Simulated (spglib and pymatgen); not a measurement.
## Dy$_{2}$SiSeO$_{4}$ in Pbcm

Space group Pbcm (No. 57); a = 6.065 Å, b = 6.984 Å, c = 10.854 Å, α = β = γ = 90.00°

| atom | site | symmetry | x | y | z |
|---|---|---|---|---|---|
| Dy | 4c | 2.. | 0.6096 | 0.2500 | 0.0000 |
| Dy | 4d | ..m | 0.1338 | 0.4713 | 0.2500 |
| Si | 4c | 2.. | 0.1148 | 0.2500 | 0.0000 |
| Se | 4d | ..m | 0.4290 | 0.1305 | 0.2500 |
| O | 8e | 1 | 0.2778 | 0.4314 | 0.0315 |
| O | 8e | 1 | 0.0517 | 0.7398 | 0.1206 |

**Question.** List all atoms of the conventional cell.

**Answer.** 32 atoms, in fractional coordinates:

```csv
atom,x,y,z
Dy,0.3904,0.7500,0.0000
Dy,0.3904,0.7500,0.5000
Dy,0.6096,0.2500,0.0000
Dy,0.6096,0.2500,0.5000
Dy,0.1338,0.0287,0.7500
Dy,0.1338,0.4713,0.2500
Dy,0.8662,0.5287,0.7500
Dy,0.8662,0.9713,0.2500
Si,0.1148,0.2500,0.0000
Si,0.1148,0.2500,0.5000
Si,0.8852,0.7500,0.0000
Si,0.8852,0.7500,0.5000
Se,0.4290,0.1305,0.2500
Se,0.4290,0.3695,0.7500
Se,0.5710,0.6305,0.2500
Se,0.5710,0.8695,0.7500
O,0.2778,0.0686,0.5315
O,0.2778,0.0686,0.9685
O,0.2778,0.4314,0.0315
O,0.2778,0.4314,0.4685
O,0.7222,0.5686,0.5315
O,0.7222,0.5686,0.9685
O,0.7222,0.9314,0.0315
O,0.7222,0.9314,0.4685
O,0.0517,0.7398,0.1206
O,0.0517,0.7398,0.3794
O,0.0517,0.7602,0.6206
O,0.0517,0.7602,0.8794
O,0.9483,0.2398,0.1206
O,0.9483,0.2398,0.3794
O,0.9483,0.2602,0.6206
O,0.9483,0.2602,0.8794
```

The structure is the DFT-relaxed one (GGA, GGA+U or r2SCAN) of Materials Project entry mp-18219. Analysis: spglib and pymatgen, 0.01 Å.
